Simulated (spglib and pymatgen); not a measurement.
Space group Fm-3m (No. 225); a = b = c = 5.5033 Å, α = β = γ = 90.00°

| atom | site | symmetry | x | y | z |
|---|---|---|---|---|---|
| Dy | 4a | m-3m | 0.0000 | 0.0000 | 0.0000 |
| S | 4b | m-3m | 0.5000 | 0.5000 | 0.5000 |

The cell is strained by +3 % along [100]; perpendicular directions and fractional coordinates are kept.

Task: Which space group has the crystal after this change?

Result: Tetragonal, point group 4/mmm (order 16, from 48), Pearson symbol tI4. Geometry alone; nothing is said of energy. Sites in one of the equivalent settings:

Space group I4/mmm (No. 139); a = b = 3.891 Å, c = 5.668 Å, α = β = γ = 90.00°

```tsv
atom	site	symmetry	x	y	z
Dy	2a	4/mmm	0.0000	0.0000	0.0000
S	2b	4/mmm	0.0000	0.0000	0.5000
```

The structure is the DFT-relaxed one (GGA, GGA+U or r2SCAN) of Materials Project entry mp-2470. Analysis: spglib and pymatgen, 0.01 Å.
